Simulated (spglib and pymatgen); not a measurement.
```yaml
crystal:
  lattice:
    - [2.40303, 1.38739, 4.54963]
    - [-2.40303, 1.38739, 4.54963]
    - [0.00000, -2.77478, 4.54963]
  atoms:
    - { symbol: Mg, position: [0.00000, 0.00000, 0.00000] }
    - { symbol: Pd, position: [0.50000, 0.83166, 0.16834] }
    - { symbol: Pd, position: [0.16834, 0.50000, 0.83166] }
    - { symbol: Pd, position: [0.83166, 0.16834, 0.50000] }
    - { symbol: Pd, position: [0.33173, 0.33173, 0.33173] }
    - { symbol: Pd, position: [0.66827, 0.66827, 0.66827] }
```

Problem. Give it as an XYZ file.

Solution. 
```xyz
6
Lattice="2.4030 1.3874 4.5496 -2.4030 1.3874 4.5496 0.0000 -2.7748 4.5496" Properties=species:S:1:pos:R:3 pbc="T T T"
Mg     2.4030     1.3874     4.5496
Pd    -0.7970     1.3804     6.8244
Pd    -0.7970    -1.3804     6.8244
Pd     1.5940     0.0000     6.8244
Pd     0.0000     0.0000     4.5278
Pd     0.0000     0.0000     9.1211
```

Coordinates from mp-976976 of the Materials Project (computed, not measured). (spglib and pymatgen; tolerance 0.01 Å.)
